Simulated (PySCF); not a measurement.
Gas-phase reaction: GaH + NH3 + 4 Cl = GaCl2NH2 + 2 HCl

Method: PySCF energies plus ideal-gas RRHO corrections (1 bar). † marks an energy on the PBE0/def2-TZVP geometry and frequencies; other levels use their own. CCSD(T) freezes the core. 6-31G* has spherical d functions here. Open shells (unrestricted): Cl (multiplicity 2, electronic degeneracy 6); the rest are closed-shell singlets. Spin-orbit splitting is ignored; it lowers the true energy and changes the entropy of Cl. B3LYP is the form with VWN-RPA correlation. Ga: all electrons, no relativistic terms. GaH, GaCl2NH2: computed as isolated molecules; such fragments, hydroxides, amides, oligomers or adducts are transient or little studied in the gas. CCSD(T) isn't extrapolated to the basis-set limit; its ΔH°(298 K) is -1099.7 kJ in def2-SVP and -1164.5 kJ in def2-TZVPP. The harmonic model lacks anharmonicity and excited electronic states, which grow with temperature; levels with a mode under 35 cm⁻¹ are left out. Soft modes under 120 cm⁻¹ make the harmonic entropy rough for GaCl2NH2. Warning, point group unlike the PBE0 one: GaCl2NH2 (B3LYP/6-31G*).

ΔH° and ΔS° at 298 K: B3LYP/6-31G* -1059 kJ, -348 J/K; CCSD(T)/def2-SVP† -1100 kJ, -343 J/K; CCSD(T)/def2-TZVPP† -1164 kJ, -343 J/K.

Task: With the heat capacities included, give log10 K (1 bar) at 500, 600, 800, 1400, 2000 K from B3LYP/6-31G*, CCSD(T)/def2-SVP†, CCSD(T)/def2-TZVPP†.

Result: 
```
T (K)  B3LYP/6-31G*  CCSD(T)/def2-SVP†  CCSD(T)/def2-TZVPP†
-----  ------------  -----------------  -------------------
500            92.5               97.0                103.7
600            74.0               77.9                 83.5
800            51.0               54.0                 58.2
1400           21.5               23.3                 25.7
2000            9.7               11.0                 12.7
```
